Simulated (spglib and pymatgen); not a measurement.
An unreduced description of a crystal follows.

```
AlSeCl7
1.0
   -7.96511     9.58690     1.49803
    4.42155     3.27105    -3.26251
   -5.06049    -9.57524    -2.10353
Al Cl Se
2 14 2
Direct
  0.74585   0.12143   0.84336
  0.17625   0.74253   0.71556
  0.18925   0.79593   0.33886
  0.37535   0.09013   0.29526
  0.90035   0.09573   0.80076
  0.57015   0.94613   0.58706
  0.26715   0.24503   0.01416
  0.50645   0.54183   0.94646
  0.62755   0.31273   0.22416
  0.06265   0.93793   0.09246
  0.13335   0.42453   0.72866
  0.74245   0.13783   0.44756
  0.31935   0.73453   0.65846
  0.69815   0.80003   0.85306
  0.83415   0.62453   0.13836
  0.98705   0.57113   0.46816
  0.16935   0.70163   0.10156
  0.70125   0.00043   0.18756
```

Problem. What is the symmetry of this crystal? Give space group, standard cell and sites.

Solution. Triclinic, point group 1, Pearson symbol aP18; the primitive cell holds 18 atoms. Sites, in one of the equivalent choices of origin:

Space group P1 (No. 1); a = 6.3948 Å, b = 8.3033 Å, c = 9.9884 Å, α = 86.16°, β = 76.71°, γ = 83.58°

```tsv
atom	site	symmetry	x	y	z
Al	1a	1	0.4611	0.3967	0.9505
Al	1a	1	0.2100	0.9549	0.5201
Se	1a	1	0.9959	0.0079	0.9951
Se	1a	1	0.7831	0.5620	0.5270
Cl	1a	1	0.8733	0.7891	0.9539
Cl	1a	1	0.6692	0.1900	0.8622
Cl	1a	1	0.1300	0.3393	0.9982
Cl	1a	1	0.2716	0.8976	0.0688
Cl	1a	1	0.7784	0.0542	0.1899
Cl	1a	1	0.2860	0.0131	0.7093
Cl	1a	1	0.6401	0.3446	0.5071
Cl	1a	1	0.0285	0.4644	0.6337
Cl	1a	1	0.4139	0.7472	0.4292
Cl	1a	1	0.8789	0.8989	0.5630
Cl	1a	1	0.9779	0.5743	0.3210
Cl	1a	1	0.4780	0.5938	0.7960
Cl	1a	1	0.5421	0.4773	0.1262
Cl	1a	1	0.2591	0.1551	0.3770
```

Coordinates from mp-1205403 of the Materials Project (computed, not measured). By spglib and pymatgen, symprec 0.01 Å.
